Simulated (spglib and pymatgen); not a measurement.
Simulated powder pattern, Cu Kα1, λ = 1.54056 Å (kinematic, ideal powder, no thermal factors, no anomalous dispersion; the 14 strongest lines at most, above 1 %, up to 2θ = 90°):

```csv
2θ (°),I/Imax (%)
17.26,2.7
30.13,3.4
34.93,100
39.21,5.5
43.13,1.3
46.79,2.8
50.23,26
53.51,1.3
62.65,48
73.78,12
76.45,1.6
84.31,15
```

Problem. To which candidate does the pattern belong?
A. CaCo4(CuO4)3, Im-3 (No. 204), a = b = c = 7.2589 Å, α = β = γ = 90.00°
B. CaCu3(RuO3)4, Im-3 (No. 204), a = b = c = 7.4993 Å, α = β = γ = 90.00°
C. CaCu3(SnO3)4, Im-3 (No. 204), a = b = c = 7.7667 Å, α = β = γ = 90.00°
D. CaCu3(PtO3)4, Im-3 (No. 204), a = b = c = 7.6169 Å, α = β = γ = 90.00°

Solution. A, CaCo4(CuO4)3, Im-3 (No. 204), a = b = c = 7.2589 Å, α = β = γ = 90.00°

Other candidates: CaCu3(PtO3)4, DFT-relaxed, Materials Project mp-1106325; CaCu3(RuO3)4, DFT-relaxed, Materials Project mp-6036; CaCu3(SnO3)4, DFT-relaxed, Materials Project mp-18190.

The structure is the DFT-relaxed one (GGA, GGA+U or r2SCAN) of Materials Project entry mp-1043073. Analysis: spglib and pymatgen, 0.01 Å.
